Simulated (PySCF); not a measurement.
Gas-phase reaction: 3 (CH3)2Si = 3 SiH4 + 2 C3H3 (propargyl)

Energies from PySCF, thermal terms from the rigid-rotor harmonic-oscillator model, ideal gas at 1 bar. † marks an energy on the PBE0/def2-TZVP geometry and frequencies. MP2 freezes the core. Open shells (unrestricted): C3H3 (propargyl) (multiplicity 2); the rest are closed-shell singlets. B3LYP is the form with VWN-RPA correlation. (CH3)2Si: computed as isolated molecules; such fragments, hydroxides, amides, oligomers or adducts are transient or little studied in the gas. MP2 isn't extrapolated to the basis-set limit. Warning, spin contamination: C3H3 (propargyl) (MP2/def2-TZVPP†).

LDA/def2-TZVP† gives ΔH°(298 K) = 456 kJ.

Problem. What do PBE0/def2-SVP†, B3LYP/def2-TZVP†, MP2/def2-TZVPP† give?

Solution. PBE0/def2-SVP†: 364 kJ; B3LYP/def2-TZVP†: 280 kJ; MP2/def2-TZVPP†: 420 kJ. For scale, ΔH°(298 K) is 456 kJ at this level, 381 kJ at ωB97M-V/def2-TZVP†, and runs from 118 to 456 kJ over the 20 levels computed.
